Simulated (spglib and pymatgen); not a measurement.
Space group P6₃/mmc (No. 194); a = 4.543 Å, b = 4.543 Å, c = 8.182 Å, α = 90.00°, β = 90.00°, γ = 120.00°

```
atom  site  symmetry       x       y       z
----  ----  --------  ------  ------  ------
Mg      2b      -6m2  0.0000  0.0000  0.2500
Mg      4f       3m.  0.6667  0.3333  0.0781
Ir      2c      -6m2  0.3333  0.6667  0.2500
```

### Question
Describe the stacking of atomic layers parallel to (110) and the surface mesh of an ideal cut.

### Answer
Surface mesh 7.869 Å × 8.182 Å, angle 90.0°, area 64.38 Å². The stacking repeats (up to a lateral shift) every 2.271 Å. Layers (atoms within 0.1 Å grouped), per mesh:

```json
[
 {"layer": "1", "height (Å)": "0.00", "atoms": "Ir2 Mg6", "gap to next (Å)": "2.27"}
]
```

Coordinates from mp-30739 of the Materials Project (computed, not measured). (spglib and pymatgen; tolerance 0.01 Å.)
